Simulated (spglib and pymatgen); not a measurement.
Film: YInNi, P-62m (No. 189), a = b = 7.4441 Å, c = 3.7572 Å, α = β = 90.00°, γ = 120.00°.

Substrate: Al2O3, R-3c, hexagonal axes (No. 167), a = b = 4.8050 Å, c = 13.1162 Å, α = β = 90.00°, γ = 120.00°; face (001).

Find a small coincidence cell for low-index faces of YInNi on Al2O3 (001), and its misfit.

This is not unique; one that fits is lattice matching after Zur and McGill, cells up to 250 Å², about 3 % in length and 1 % in angle, strain as put on the film; geometry alone, chemistry at the interface ignored.

```csv
film face,film meshes,substrate meshes,area (Å²),side 1 (Å),side 2 (Å),angle (°),strain 1 (%),strain 2 (%)
(001),3,7,140.0,12.71,12.71,60.0,-1.4,-1.4
(100),none,–,–,–,–,–,–,–
(110),none,–,–,–,–,–,–,–
(101),none,–,–,–,–,–,–,–
```

Al2O3: Coordinates from mp-1143 of the Materials Project (computed, not measured).

Structure: Materials Project mp-672299, relaxed with DFT. Analysis: spglib and pymatgen, 0.01 Å.
